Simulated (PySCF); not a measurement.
C2H11FSi3, SMILES F[C@@H]([SiH3])[SiH2]C[SiH3].

Geometry optimised at PBE-D3(BJ)/def2-SVP. The structure was generated by enumeration; whether it is a known compound was not checked. One conformer was computed; it need not be the lowest.

Calculation: PySCF 2.14.0 with PBE-D3(BJ)/def2-SVP.

Frequencies are harmonic and unscaled.

| mode | ν (cm⁻¹) | IR (km/mol) | moving atoms (share of kinetic energy) |
|---|---|---|---|
| 1 | 34 | 0.7 | H 42 %, Si 34 %, C 23 % |
| 2 | 48 | 0.0 | Si 41 %, H 38 %, F 12 %, C 9 % |
| 3 | 78 | 1.1 | Si 54 %, F 20 %, H 19 % |
| 4 | 121 | 0.3 | H 84 %, C 13 % |
| 5 | 136 | 0.1 | Si 45 %, H 37 %, F 9 %, C 8 % |
| 6 | 152 | 0.2 | H 67 %, Si 20 %, C 9 % |
| 7 | 212 | 1.3 | Si 46 %, H 26 %, C 21 % |
| 8 | 226 | 6.4 | F 50 %, Si 24 %, H 18 %, C 8 % |
| 9 | 270 | 3.6 | F 41 %, C 28 %, H 19 %, Si 12 % |
| 10 | 436 | 2.3 | H 93 % |
| 11 | 486 | 2.0 | H 49 %, Si 36 %, C 12 % |
| 12 | 513 | 2.0 | H 81 %, Si 14 % |
| 13 | 546 | 0.7 | H 59 %, Si 29 %, C 11 % |
| 14 | 575 | 7.0 | H 78 %, Si 14 % |
| 15 | 605 | 9.0 | H 78 %, Si 13 % |
| 16 | 691 | 53.7 | H 40 %, C 36 %, Si 21 % |
| 17 | 743 | 57.3 | C 41 %, H 37 %, Si 21 % |
| 18 | 750 | 68.3 | H 48 %, C 37 %, Si 15 % |
| 19 | 791 | 200.8 | H 56 %, C 24 %, Si 18 % |
| 20 | 803 | 54.5 | H 70 %, C 23 % |
| 21 | 813 | 68.5 | H 62 %, C 33 % |
| 22 | 879 | 173.2 | H 87 %, Si 11 % |
| 23 | 891 | 114.8 | H 91 % |
| 24 | 904 | 38.4 | H 97 % |
| 25 | 908 | 16.8 | H 93 % |
| 26 | 912 | 86.1 | H 93 % |
| 27 | 914 | 76.3 | H 95 % |
| 28 | 917 | 26.4 | H 98 % |
| 29 | 986 | 53.5 | C 50 %, F 32 %, H 17 % |
| 30 | 994 | 2.5 | H 93 % |
| 31 | 1031 | 33.9 | H 68 %, C 29 % |
| 32 | 1037 | 88.0 | H 64 %, C 32 % |
| 33 | 1235 | 1.5 | H 86 %, C 11 % |
| 34 | 1328 | 4.3 | H 92 % |
| 35 | 2156 | 79.4 | H 98 % |
| 36 | 2158 | 75.8 | H 98 % |
| 37 | 2163 | 42.8 | H 97 % |
| 38 | 2168 | 58.1 | H 96 % |
| 39 | 2169 | 81.8 | H 97 % |
| 40 | 2173 | 132.2 | H 96 % |
| 41 | 2178 | 105.9 | H 97 % |
| 42 | 2185 | 113.1 | H 96 % |
| 43 | 2946 | 9.8 | H 92 % |
| 44 | 2982 | 0.7 | H 95 % |
| 45 | 3047 | 0.1 | H 91 %, C 9 % |
